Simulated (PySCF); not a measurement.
Gas-phase reaction: Al(CH3)F2 + C4H10 (isobutane) ⇌ AlH(CH3)2 + 2 HF + C3H4 (allene)

Computed with PySCF and rigid-rotor harmonic-oscillator thermochemistry at 1 bar. † marks an energy on the PBE0/def2-TZVP geometry and frequencies; other levels use their own. CCSD(T) freezes the core. 6-31G* has spherical d functions here. All species are closed-shell singlets. Al(CH3)F2, AlH(CH3)2: computed as isolated molecules; such fragments, hydroxides, amides, oligomers or adducts are transient or little studied in the gas. CCSD(T) isn't extrapolated to the basis-set limit.

CCSD(T)/def2-SVP† gives ΔH°(298 K) = 654 kJ.

Question: What do HF/6-31G*, ωB97M-V/def2-TZVP†, PBE/def2-SVP give?

Answer: HF/6-31G*: 700 kJ; ωB97M-V/def2-TZVP†: 634 kJ; PBE/def2-SVP: 652 kJ. For scale, ΔH°(298 K) is 654 kJ at this level, 634 kJ at ωB97M-V/def2-TZVP†, and runs from 569 to 710 kJ over the 17 levels computed.
